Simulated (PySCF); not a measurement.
Gas-phase reaction: 4 HCHO (formaldehyde) → CH3OH + 3 O + C3H4 (propyne)

Computed with PySCF and rigid-rotor harmonic-oscillator thermochemistry at 1 bar. The comparison is the NASA 1993 polynomial table, which mixes measured and estimated data. † marks an energy on the PBE0/def2-TZVP geometry and frequencies; other levels use their own. 6-31G* has spherical d functions here. Open shells (unrestricted): O (multiplicity 3); the rest are closed-shell singlets. Spin-orbit splitting is ignored; it lowers the true energy and changes the entropy of O. B3LYP is the form with VWN-RPA correlation.

HF/def2-TZVP† gives ΔH°(298 K) = 575.8 kJ.

Task: What does B3LYP/6-31G* give, and where does the table lie?

Result: B3LYP/6-31G*: 1188.1 kJ. Table: 1165.4 kJ.
